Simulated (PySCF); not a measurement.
C3H8O, singlet, at the geometry of the source list; DF-R2SCAN/cc-pVDZ (PySCF).

PySCF was given this input:
```python
from pyscf import gto, scf, dft

mol = gto.M(
    atom='''
C    -1.07710000    0.68590000   -0.08530000
C    -0.00730000   -0.39510000   -0.24390000
C     1.37640000    0.13750000    0.10950000
O    -0.25900000   -1.49660000    0.61110000
H    -0.85500000    1.52940000   -0.73240000
H    -1.10320000    1.02880000    0.94600000
H    -2.05950000    0.29720000   -0.34890000
H    -0.00380000   -0.74310000   -1.29220000
H     1.38300000    0.47170000    1.14290000
H     2.11220000   -0.65280000   -0.00230000
H     1.63880000    0.96700000   -0.54030000
H    -1.14540000   -1.83010000    0.43590000
''',
    basis='cc-pvdz',
    verbose=4,
)

mf = dft.RKS(mol)
mf.xc = 'r2scan'
mf = mf.density_fit(auxbasis='def2-universal-jkfit')
mf.kernel()
mf.analyze()
```

Predict the main parts of the log of this PySCF run.


```
PySCF version 2.14.0

[INPUT] verbose = 4
[INPUT] num. atoms = 12
[INPUT] num. electrons = 34
[INPUT] charge = 0
[INPUT] spin (= nelec alpha-beta = 2S) = 0
[INPUT] symmetry False subgroup None
[INPUT] Mole.unit = angstrom
[INPUT] Symbol           X                Y                Z      unit          X                Y                Z       unit  Magmom
[INPUT]  1 C     -1.077100000000   0.685900000000  -0.085300000000 AA   -2.035424008769   1.296163148839  -0.161193638425 Bohr   0.0
[INPUT]  2 C     -0.007300000000  -0.395100000000  -0.243900000000 AA   -0.013795000709  -0.746630791816  -0.460904201781 Bohr   0.0
[INPUT]  3 C      1.376400000000   0.137500000000   0.109500000000 AA    2.601019037851   0.259837342128   0.206925010640 Bohr   0.0
[INPUT]  4 O     -0.259000000000  -1.496600000000   0.611100000000 AA   -0.489439066262  -2.828164118024   1.154811634722 Bohr   0.0
[INPUT]  5 H     -0.855000000000   1.529400000000  -0.732400000000 AA   -1.615715836503   2.890147134910  -1.384035413631 Bohr   0.0
[INPUT]  6 H     -1.103200000000   1.028800000000   0.946000000000 AA   -2.084745860620   1.944150236953   1.787680913839 Bohr   0.0
[INPUT]  7 H     -2.059500000000   0.297200000000  -0.348900000000 AA   -3.891890953542   0.561626604221  -0.659325444861 Bohr   0.0
[INPUT]  8 H     -0.003800000000  -0.743100000000  -1.292200000000 AA   -0.007180959273  -1.404255483164  -2.441904098163 Bohr   0.0
[INPUT]  9 H      1.383000000000   0.471700000000   1.142900000000 AA    2.613491230273   0.891383812957   2.159767987765 Bohr   0.0
[INPUT] 10 H      2.112200000000  -0.652800000000  -0.002300000000 AA    3.991479520306  -1.233613214116  -0.004346370086 Bohr   0.0
[INPUT] 11 H      1.638800000000   0.967000000000  -0.540300000000 AA    3.096883172937   1.827365162454  -1.021019025103 Bohr   0.0
[INPUT] 12 H     -1.145400000000  -1.830100000000   0.435900000000 AA   -2.164492303077  -3.458387780567   0.823731617698 Bohr   0.0

nuclear repulsion = 135.092941794093
number of shells = 44
number of NR pGTOs = 160
number of NR cGTOs = 96
basis = cc-pvdz
ecp = {}

******** <class 'pyscf.df.df_jk.DFRKS'> ********
method = DFRKS
initial guess = minao
damping factor = 0
level_shift factor = 0
DIIS = <class 'pyscf.scf.diis.CDIIS'>
diis_start_cycle = 1
diis_space = 8
diis_damp = 0
SCF conv_tol = 1e-09
SCF conv_tol_grad = None
SCF max_cycles = 50
direct_scf = False
XC library pyscf.dft.libxc version 7.1.2
    S. Lehtola, C. Steigemann, M. J. T. Oliveira, and M. A. L. Marques,  SoftwareX 7, 1–5 (2018)
XC functionals = r2scan
    J. W. Furness, A. D. Kaplan, J. Ning, J. P. Perdew, and J. Sun,  J. Phys. Chem. Lett. 11, 8208–8215 (2020)
    J. W. Furness, A. D. Kaplan, J. Ning, J. P. Perdew, and J. Sun,  J. Phys. Chem. Lett. 11, 9248–9248 (2020)
    J. W. Furness, A. D. Kaplan, J. Ning, J. P. Perdew, and J. Sun,  J. Phys. Chem. Lett. 11, 8208–8215 (2020)
    J. W. Furness, A. D. Kaplan, J. Ning, J. P. Perdew, and J. Sun,  J. Phys. Chem. Lett. 11, 9248–9248 (2020)
radial grids:
    Treutler-Ahlrichs [JCP 102, 346 (1995); DOI:10.1063/1.469408] (M4) radial grids

becke partition: Becke, JCP 88, 2547 (1988); DOI:10.1063/1.454033
pruning grids: <function nwchem_prune>
grids dens level: 3
symmetrized grids: False
atomic radii adjust function: <function treutler_atomic_radii_adjust>
small_rho_cutoff = 0
Set gradient conv threshold to 3.16228e-05
Initial guess from minao.
tot grids = 134904
init E= -194.341843448391
  HOMO = -0.352386107722419  LUMO = 0.00282293743506479  gap/eV = 9.66573
cycle= 1 E= -194.136836075615  delta_E= 0.205  |g|= 0.723  |ddm|= 2.99
  HOMO = -0.067269184684227  LUMO = 0.0908927441846203  gap/eV = 4.30381
cycle= 2 E= -193.987587947863  delta_E= 0.149  |g|= 1.12  |ddm|= 1.72
  HOMO = -0.229836479816059  LUMO = 0.0571376785458222  gap/eV = 7.80896
cycle= 3 E= -194.244571453504  delta_E= -0.257  |g|= 0.112  |ddm|=  1.2
  HOMO = -0.223519084869337  LUMO = 0.0546399270464115  gap/eV = 7.56909
cycle= 4 E= -194.247208236554  delta_E= -0.00264  |g|= 0.0358  |ddm|= 0.12
  HOMO = -0.222982991422548  LUMO = 0.0554592266507363  gap/eV = 7.57680
cycle= 5 E= -194.24751580582  delta_E= -0.000308  |g|= 0.00601  |ddm|= 0.0328
  HOMO = -0.223511111651468  LUMO = 0.0551502279941309  gap/eV = 7.58276
cycle= 6 E= -194.247523799319  delta_E= -7.99e-06  |g|= 0.00207  |ddm|= 0.00627
  HOMO = -0.223441226600686  LUMO = 0.0551422800654557  gap/eV = 7.58064
cycle= 7 E= -194.24752474405  delta_E= -9.45e-07  |g|= 0.000574  |ddm|= 0.002
  HOMO = -0.223522952715338  LUMO = 0.0551038726052209  gap/eV = 7.58182
cycle= 8 E= -194.247524822912  delta_E= -7.89e-08  |g|= 0.000109  |ddm|= 0.000587
  HOMO = -0.223528866711964  LUMO = 0.0550997399683291  gap/eV = 7.58187
cycle= 9 E= -194.247524826174  delta_E= -3.26e-09  |g|= 1.12e-05  |ddm|= 0.000126
  HOMO = -0.223529203958483  LUMO = 0.0550986647600173  gap/eV = 7.58185
cycle= 10 E= -194.247524826202  delta_E= -2.72e-11  |g|= 5.4e-06  |ddm|= 1.62e-05
  HOMO = -0.223529086619833  LUMO = 0.0550986383182295  gap/eV = 7.58185
Extra cycle  E= -194.247524826198  delta_E= 3.64e-12  |g|= 7.09e-06  |ddm|= 1.02e-05
converged SCF energy = -194.247524826198
**** SCF Summaries ****
Total Energy =                        -194.247524826197917
Nuclear Repulsion Energy =             135.092941794093150
One-electron Energy =                 -530.208312233881315
Two-electron Energy =                  200.867845613590276
Two-electron Coulomb Energy =          228.666855535532051
DFT Exchange-Correlation Energy =      -27.799009921941778
HOMO-LUMO gap [eV] =                     7.581846579163991
**** MO energy ****
MO #1   energy= -18.9508675048933  occ= 2
MO #2   energy= -10.0908414475068  occ= 2
MO #3   energy= -10.0334825234164  occ= 2
MO #4   energy= -10.0287151225434  occ= 2
MO #5   energy= -0.976939330384352 occ= 2
MO #6   energy= -0.734115414731541 occ= 2
MO #7   energy= -0.65516436186403  occ= 2
MO #8   energy= -0.549980107001888 occ= 2
MO #9   energy= -0.47331310242323  occ= 2
MO #10  energy= -0.416843500944683 occ= 2
MO #11  energy= -0.397575167260635 occ= 2
MO #12  energy= -0.356132488861868 occ= 2
MO #13  energy= -0.348551892314732 occ= 2
MO #14  energy= -0.330101916691171 occ= 2
MO #15  energy= -0.319633172552041 occ= 2
MO #16  energy= -0.280836820585948 occ= 2
MO #17  energy= -0.223529086619833 occ= 2
MO #18  energy= 0.0550986383182295 occ= 0
MO #19  energy= 0.0995271064108234 occ= 0
MO #20  energy= 0.114783675395838  occ= 0
MO #21  energy= 0.119646538524056  occ= 0
MO #22  energy= 0.130809423602929  occ= 0
MO #23  energy= 0.148164980951742  occ= 0
MO #24  energy= 0.170255217258195  occ= 0
MO #25  energy= 0.177565176237135  occ= 0
 ** Mulliken pop on meta-lowdin orthogonal AOs  **
 ** Mulliken pop  **
 ** Mulliken atomic charges  **
charge of    0C =     -0.32272
charge of    1C =      0.17003
charge of    2C =     -0.31032
charge of    3O =     -0.52590
charge of    4H =      0.10328
charge of    5H =      0.10197
charge of    6H =      0.09367
charge of    7H =      0.06668
charge of    8H =      0.10329
charge of    9H =      0.10823
charge of   10H =      0.10244
charge of   11H =      0.30934
Dipole moment(X, Y, Z, Debye): -0.99056,  0.44770, -0.89586
```
